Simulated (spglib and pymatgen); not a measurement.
```cif
data_Na8O12Re4
_chemical_formula_sum 'Na8 Re4 O12'
_space_group_name_H-M_alt 'P63/mcm'
_space_group_IT_number 193
_space_group_name_Hall '-P 6c 2'
_cell_length_a 5.54603
_cell_length_b 5.54603
_cell_length_c 12.10054
_cell_angle_alpha 90.000
_cell_angle_beta 90.000
_cell_angle_gamma 120.000
loop_
_atom_site_label
_atom_site_type_symbol
_atom_site_symmetry_multiplicity
_atom_site_Wyckoff_symbol
_atom_site_fract_x
_atom_site_fract_y
_atom_site_fract_z
_atom_site_occupancy
Na1 Na 4 c 0.33333 0.66667 0.25000 1
Na2 Na 4 d 0.33333 0.66667 0.00000 1
Re1 Re 4 e 0.00000 0.00000 0.15473 1
O1 O 12 k 0.32215 0.32215 0.12353 1
```

Task: Treat the ions as point charges Na +1, Re +4, O -2: what are the Madelung potentials and the lattice sum per formula unit?

Result: Ewald energy -152.82 eV per Na2ReO3 (-14745 kJ/mol). Potentials: Na (4c) -12.17 V, Na (4d) -16.86 V, Re (4e) -34.29 V, O (12k) 23.24 V (zero of potential: the cell average). This is the point-charge term alone, without repulsion, polarisation or covalency.

Coordinates from mp-1210286 of the Materials Project (computed, not measured). By spglib and pymatgen, symprec 0.01 Å.
